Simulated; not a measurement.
## Si2Rh in I4/mcm

```cif
data_Rh4Si8
_chemical_formula_sum 'Si8 Rh4'
_space_group_name_H-M_alt 'I4/mcm'
_space_group_IT_number 140
_space_group_name_Hall '-I 4 2c'
_cell_length_a 5.65273
_cell_length_b 5.65273
_cell_length_c 5.35796
_cell_angle_alpha 90.000
_cell_angle_beta 90.000
_cell_angle_gamma 90.000
loop_
_atom_site_label
_atom_site_type_symbol
_atom_site_symmetry_multiplicity
_atom_site_Wyckoff_symbol
_atom_site_fract_x
_atom_site_fract_y
_atom_site_fract_z
_atom_site_occupancy
Si1 Si 8 h 0.35073 0.14927 0.00000 1
Rh1 Rh 4 a 0.00000 0.00000 0.25000 1
```

Problem. Do the factor-group analysis of the Γ-point phonons.

Solution. Point group 4/mmm, 6 atoms in the primitive cell, 18 modes. Γ = A1g + 2A2g + B1g + B2g + 2Eg + 2A2u + B1u + 3Eu. Acoustic: A2u + Eu. IR active: A2u + 2Eu. Raman active: A1g + B1g + B2g + 2Eg. Silent: 2A2g + B1u. (Labels as in phonopy's character tables, standard setting.)

The structure was relaxed: PBE, not spin-polarised, no dispersion term. These elements were put into this structure type; it need not be a real phase. By spglib and pymatgen, symprec 0.01 Å.
